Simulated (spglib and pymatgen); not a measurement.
Film: Ce5Sb3, P6₃/mcm (No. 193), a = b = 9.2888 Å, c = 6.3479 Å, α = β = 90.00°, γ = 120.00°.

Substrate: Si, Fd-3m, origin choice 1 (No. 227), a = b = c = 5.4437 Å, α = β = γ = 90.00°; face (110).

Problem. Find a small coincidence cell for low-index faces of Ce5Sb3 on Si (110), and its misfit.

Solution. Several could match; the one computed here: lattice matching after Zur and McGill, cells up to 250 Å², about 3 % in length and 1 % in angle, strain as put on the film; geometry alone, chemistry at the interface ignored.

```csv
film face,film meshes,substrate meshes,area (Å²),side 1 (Å),side 2 (Å),angle (°),strain 1 (%),strain 2 (%)
(001),none,–,–,–,–,–,–,–
(100),4,11,230.5,12.77,18.05,90.0,+0.6,-2.8
(110),none,–,–,–,–,–,–,–
(101),2,9,188.6,9.43,20.00,90.0,+1.5,-2.4
```

Si: Structure: Materials Project mp-149, relaxed with DFT.

Coordinates from mp-1188999 of the Materials Project (computed, not measured). By spglib and pymatgen, symprec 0.01 Å.
